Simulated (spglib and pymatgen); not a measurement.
## BeH4NF3 structure problem

BeH₄NF₃: monoclinic, a = 5.8305 Å, b = 4.4870 Å, c = 14.2266 Å, α = 90.00°, β = 113.77°, γ = 90.00°.

**Question.** Compute d for (3 1 -2) and (-1 2 1) and their interplanar angle.

**Answer.** d(3 1 -2) = 1.768 Å, d(-1 2 1) = 2.094 Å, angle between normals 87.6°; both lie in the zone [5 -1 7].

**Question.** Compute d for (-1 0 2) and (0 -1 1) and their interplanar angle.

**Answer.** d(-1 0 2) = 5.307 Å, d(0 -1 1) = 4.242 Å, angle between normals 82.2°; both lie in the zone [211].

**Question.** Give the spacings of the planes (301) and (3 -1 -2) and the angle between them.

**Answer.** d(301) = 1.674 Å, d(3 -1 -2) = 1.768 Å, angle between normals 31.9°; both lie in the zone [1 9 -3].

Coordinates from mp-696961 of the Materials Project (computed, not measured). Worked out with spglib and pymatgen to 0.01 Å.
